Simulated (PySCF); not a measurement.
A series of substituents X on one scaffold: vinyl-X. Gas-phase values, no solvent. One relaxed conformer stands for each flexible species; it need not be the lowest. Strings in code marks are SMILES.

The numbers are results of PBE-D3(BJ)/def2-TZVP // B3LYP-D3(BJ)/def2-TZVP run with PySCF 2.14.0, not measurements. All candidates: neutral, multiplicity 1. Delta-SCF ions had no search for a lower state. Excitations are Tamm–Dancoff values on a coarser integration grid. The basis has no diffuse functions, so Rydberg states are missing or too high.

| Item | Result |
|---|---|
| S1 excitation (TDA) | 1.90 eV |
| vertical ionisation energy (Delta-SCF) | 8.58 eV |
| brightest of the four lowest singlets (TDA) | 5.37 eV |

### Question
Say which member has these values.
A) `C=CC`
B) `C=CC=S` (C–C–C–S torsion 180°)
C) `C=CC(C)=O` (C–C–C–O torsion 0°)
D) `C=CC=O` (C–C–C–O torsion 180°)

### Answer
B, `C=CC=S` (C–C–C–S torsion 180°). The others give `C=CC=O` (C–C–C–O torsion 180°): 3.20 eV, 9.78 eV, 6.50 eV; `C=CC`: 7.16 eV, 9.75 eV, 7.92 eV; `C=CC(C)=O` (C–C–C–O torsion 0°): 3.20 eV, 9.34 eV, 6.12 eV
